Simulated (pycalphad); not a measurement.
All values are pycalphad results on the COST 507 light-alloy database (1999) (1 atm), not direct measurements. The data set is of 1999 and partly superseded. Phase fractions are per mole of atoms.

Problem. Give the equilibrium state of Ta-0.05985Al (wt.%) at 377 °C.

Solution. 
```
T = 650.00 K, P = 101325 Pa, N = 1 mol of atoms
G = -31218 J/mol, H = 8895 J/mol, S = 61.71 J/(mol K)  (SER reference)
chemical potentials (J/mol): Ta -30953, Al -97150
phase             fraction      x(Ta)      x(Al)
BCC_A2              0.9948     0.9974     0.0026
SIGMA               0.0052     0.7333     0.2667
```

Database names, with the compositions (at.%) that they take in these runs: SIGMA: Ta 73 Al 27. BCC_A2 is bcc.
